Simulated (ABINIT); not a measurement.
ABINIT 10.0.3, DFT, PBE, plane waves, JTH v2.0 PBE PAW: cubic fluorite HfO2, atoms displaced (Hf8O16), 24 atoms. Basis and mesh were picked for this test and aren't claimed converged.

```json
{
 "cell": "7.18, 7.18, 7.18 Å; 60, 60, 60°",
 "distance_to_the_nearest_atom": "2.12 to 2.20 Å",
 "task": "scf",
 "ecut": "17.5 Ha",
 "pawecutdg": "35 Ha",
 "nband": "112",
 "k mesh (ngkpt)": "1×1×1",
 "shiftk": "0×0×0",
 "nstep": "100",
 "tolvrs": "1e-09",
 "occopt": "1",
 "diemac": "5",
 "prtwf": "0",
 "prtden": "0",
 "paral_kgb": "1",
 "ranks over k-points and spins (np_spkpt)": "1",
 "ranks over bands (npband)": "8",
 "ranks over FFT planes (npfft)": "1",
 "wfoptalg": "114",
 "iscf": "17 (default)",
 "npulayit": "7 (default)",
 "diemix": "0.7 (default)",
 "dielng": "1.07748 (default)",
 "kptopt": "1 (default)",
 "k-points after symmetry": "1",
 "bands": "112",
 "symmetry_operations": "1"
}
```

Hardware: Intel Xeon 6 (Granite Rapids), 96 cores on 1 socket, 2 hardware threads a core, 3 L3 cache groups, 3 NUMA nodes.

Times are wall-clock medians of two to five runs, from launch to exit, with nothing else on the machine. Unless noted, each process is bound to its own block of adjacent cores. The times hold for this build (conda-forge: MPICH, OpenBLAS, FFTW3, no OpenMP, no ScaLAPACK). Scratch files lie in a memory file system.

All on 8 ranks. The candidates, on 8 cores each, agree within 1.0 meV/atom in energy, 10 meV/Å in forces (largest component), 0.050 GPa in pressure:
A. bandpp = 14, nline = 3
B. bandpp = 1, nline = 4 (default)
C. bandpp = 14, nline = 6
D. bandpp = 2, nline = 4 (default)
E. bandpp = 14, nline = 4 (default)
F. bandpp = 14, nline = 2

Problem. Which of these settings finishes first?

Solution. F and A, at 9.0 s to 9.6 s, level within 8 % or the scatter of repeats. At the other end C takes 1.4× as long.

```tsv
candidate	wall time	repeats	SCF iterations
F	9.0 s	2 runs within 1 %	15
A	9.6 s	2 runs within 1 %	14
E	11 s	2 runs within 1 %	14
D	11 s	2 runs within 1 %	17
B	12 s	2 runs within 1 %	18
C	13 s	2 runs within 1 %	14
```

From the slowest to the fastest: The largest move is in solving the bands at each k-point (vtowfk): 6.9 s to 2.8 s.
